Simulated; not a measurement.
Reaction: CHF3 (fluoroform, SMILES FC(F)F) → CHF2 (SMILES F[CH]F, doublet) + F (doublet) (the C-F bond breaks)
Each species at its own B3LYP-D3(BJ)/def2-TZVP minimum.

Total energies in hartree. Radicals and triplets start from unrestricted determinants; spin-orbit coupling is neglected. Cores are frozen in correlated methods. No relativity.

```csv
species,HF/cc-pVTZ,CCSD(T)/cc-pVTZ,HF/cc-pVQZ,CCSD(T)/cc-pVQZ,CCSD(T)/cc-pVDZ,CCSDT(Q)/cc-pVDZ
"1: CHF3 (fluoroform, SMILES FC(F)F)",-336.90522,-337.85191,-336.93258,-337.95980,-337.50634,-337.50830
"2: CHF2 (SMILES F[CH]F, doublet)",-237.36012,-238.02815,-237.37981,-238.10338,-237.78610,-237.78775
3: F (doublet),-99.40552,-99.62036,-99.41377,-99.65026,-99.52757,-99.52776
```

Q: Work out the bond dissociation energy (electronic) in kcal/mol: take Hartree-Fock from cc-pVQZ, extrapolate the CCSD(T) correlation energy as X^-3 (X = 3, 4), and add CCSDT(Q) - CCSD(T) in cc-pVDZ. 1 hartree = 627.51 kcal/mol.

A: 
Species 1: correlation (64·(-1.02722) - 27·(-0.94669))/37 = -1.08599; step -0.00196; E1 = -336.93258 + (-1.08599) + (-0.00196) = -338.02053
Species 2: correlation (64·(-0.72357) - 27·(-0.66803))/37 = -0.76410; step -0.00165; E2 = -237.37981 + (-0.76410) + (-0.00165) = -238.14556
Species 3: correlation (64·(-0.23649) - 27·(-0.21484))/37 = -0.25229; step -0.00019; E3 = -99.41377 + (-0.25229) + (-0.00019) = -99.66625
-1·E1 +1·E2 +1·E3 = 0.20872 hartree = 131.0 kcal/mol.
